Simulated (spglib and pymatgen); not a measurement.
Film: Y(Mo3S4)2, R-3, hexagonal axes (No. 148), a = b = 9.1376 Å, c = 11.3189 Å, α = β = 90.00°, γ = 120.00°.

Substrate: InP, F-43m (No. 216), a = b = c = 5.9039 Å, α = β = γ = 90.00°; face (111).

Task: How well do low-index faces of Y(Mo3S4)2 match InP (111)? Give a small common cell within about 3 % in length and 1 % in angle.

Result: Several could match; the one computed here: lattice matching after Zur and McGill, cells up to 250 Å², about 3 % in length and 1 % in angle, strain as put on the film; geometry alone, chemistry at the interface ignored.

```json
[
 {"film face": "(001)", "film meshes": "none", "substrate meshes": "–", "area (Å²)": "–", "side 1 (Å)": "–", "side 2 (Å)": "–", "angle (°)": "–", "strain 1 (%)": "–", "strain 2 (%)": "–"},
 {"film face": "(100)", "film meshes": "none", "substrate meshes": "–", "area (Å²)": "–", "side 1 (Å)": "–", "side 2 (Å)": "–", "angle (°)": "–", "strain 1 (%)": "–", "strain 2 (%)": "–"},
 {"film face": "(110)", "film meshes": "4", "substrate meshes": "15", "area (Å²)": "226.4", "side 1 (Å)": "11.05", "side 2 (Å)": "20.87", "angle (°)": "79.1", "strain 1 (%)": "-2.4", "strain 2 (%)": "-2.6"},
 {"film face": "(012)", "film meshes": "4", "substrate meshes": "15", "area (Å²)": "226.4", "side 1 (Å)": "11.05", "side 2 (Å)": "20.87", "angle (°)": "79.1", "strain 1 (%)": "-1.4", "strain 2 (%)": "-2.9"}
]
```

InP: The structure is the DFT-relaxed one (GGA, GGA+U or r2SCAN) of Materials Project entry mp-20351.

The structure is the DFT-relaxed one (GGA, GGA+U or r2SCAN) of Materials Project entry mp-1104078. By spglib and pymatgen, symprec 0.01 Å.
